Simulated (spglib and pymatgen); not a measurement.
Simulated powder pattern, Cu Kα, λ = 1.54184 Å (kinematic, ideal powder, no thermal factors, no anomalous dispersion; the 14 strongest lines at most, above 1 %, up to 2θ = 90°):

```tsv
2θ (°)	I/Imax (%)
17.24	24
19.93	33
28.34	100
34.89	42
40.51	38
45.54	22
50.17	35
53.45	4.8
58.62	21
62.56	12
66.37	21
70.06	11
73.68	6.2
80.72	22
```

Q: Which structure gives this pattern?
A) Cs2MnF6, Fm-3m (No. 225), a = b = c = 8.9083 Å, α = β = γ = 90.00°
B) KMnF3, Pm-3m (No. 221), a = b = c = 4.1827 Å, α = β = γ = 90.00°
C) Cs2MnF4, I4/mmm (No. 139), a = b = 4.3328 Å, c = 14.6372 Å, α = β = γ = 90.00°
D) Cs2MnCl4, I4/mmm (No. 139), a = b = 5.1402 Å, c = 16.9905 Å, α = β = γ = 90.00°

A: A, Cs2MnF6, Fm-3m (No. 225), a = b = c = 8.9083 Å, α = β = γ = 90.00°

Other candidates: KMnF3, DFT-relaxed, Materials Project mp-555123; Cs2MnF4, DFT-relaxed, Materials Project mp-1206528; Cs2MnCl4, DFT-relaxed, Materials Project mp-1025252.

The structure is the DFT-relaxed one (GGA, GGA+U or r2SCAN) of Materials Project entry mp-557912. By spglib and pymatgen, symprec 0.01 Å.
